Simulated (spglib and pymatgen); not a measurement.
```cif
data_Se8Tl6V2
_chemical_formula_sum 'V2 Tl6 Se8'
_space_group_name_H-M_alt 'I-43m'
_space_group_IT_number 217
_space_group_name_Hall 'I -4 2 3'
_cell_length_a 7.83874
_cell_length_b 7.83874
_cell_length_c 7.83874
_cell_angle_alpha 90.000
_cell_angle_beta 90.000
_cell_angle_gamma 90.000
loop_
_atom_site_label
_atom_site_type_symbol
_atom_site_symmetry_multiplicity
_atom_site_Wyckoff_symbol
_atom_site_fract_x
_atom_site_fract_y
_atom_site_fract_z
_atom_site_occupancy
V1 V 2 a 0.00000 0.00000 0.00000 1
Tl1 Tl 6 b 0.00000 0.00000 0.50000 1
Se1 Se 8 c 0.33189 0.33189 0.33189 1
```

Task: Compute the powder pattern for neutron radiation (λ = 1.5401 Å).

Result: Simulated powder pattern, neutron, λ = 1.5401 Å (kinematic, ideal powder, no thermal factors, coherent scattering alone; the 30 strongest lines at most, above 1 %, up to 2θ = 90°):

```csv
2θ (°),d (Å),I/Imax (%),hkl
22.66,3.919,5.6,(200)
27.85,3.200,100,(211)
32.26,2.771,75,(220)
36.20,2.479,63,(310)
39.79,2.263,25,(222)
46.28,1.960,2.0,(400)
49.26,1.848,52,(411)+(330)
52.12,1.753,61,(420)
54.87,1.671,32,(332)
57.54,1.600,42,(422)
65.10,1.431,45,(521)
67.52,1.386,20,(440)
69.89,1.344,44,(530)+(433)
72.23,1.306,60,(442)+(600)
76.82,1.239,2.8,(620)
79.08,1.210,36,(541)
81.33,1.182,34,(622)
83.56,1.156,35,(631)
85.78,1.131,9.2,(444)
```

The structure is the DFT-relaxed one (GGA, GGA+U or r2SCAN) of Materials Project entry mp-1025549. By spglib and pymatgen, symprec 0.01 Å.
